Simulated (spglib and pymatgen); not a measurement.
```cif
data_Eu6O36Rh6Sr18
_chemical_formula_sum 'Sr18 Eu6 Rh6 O36'
_space_group_name_H-M_alt 'R-3c :H'
_space_group_IT_number 167
_space_group_name_Hall '-R 3 2"c'
_cell_length_a 9.88983
_cell_length_b 9.88983
_cell_length_c 11.64457
_cell_angle_alpha 90.000
_cell_angle_beta 90.000
_cell_angle_gamma 120.000
loop_
_atom_site_label
_atom_site_type_symbol
_atom_site_symmetry_multiplicity
_atom_site_Wyckoff_symbol
_atom_site_fract_x
_atom_site_fract_y
_atom_site_fract_z
_atom_site_occupancy
Sr1 Sr 18 e 0.36876 0.36876 0.25000 1
Eu1 Eu 6 a 0.00000 0.00000 0.25000 1
Rh1 Rh 6 b 0.00000 0.00000 0.00000 1
O1 O 36 f 0.18209 0.15755 0.10692 1
```

Task: Do the factor-group analysis of the Γ-point phonons.

Result: Point group -3m, 22 atoms in the primitive cell, 66 modes. Γ = 4A1g + 6A2g + 10Eg + 5A1u + 7A2u + 12Eu. Acoustic: A2u + Eu. IR active: 6A2u + 11Eu. Raman active: 4A1g + 10Eg. Silent: 6A2g + 5A1u. (Labels as in phonopy's character tables, standard setting.)

Structure: Materials Project mp-505615, relaxed with DFT. Analysis: spglib and pymatgen, 0.01 Å.
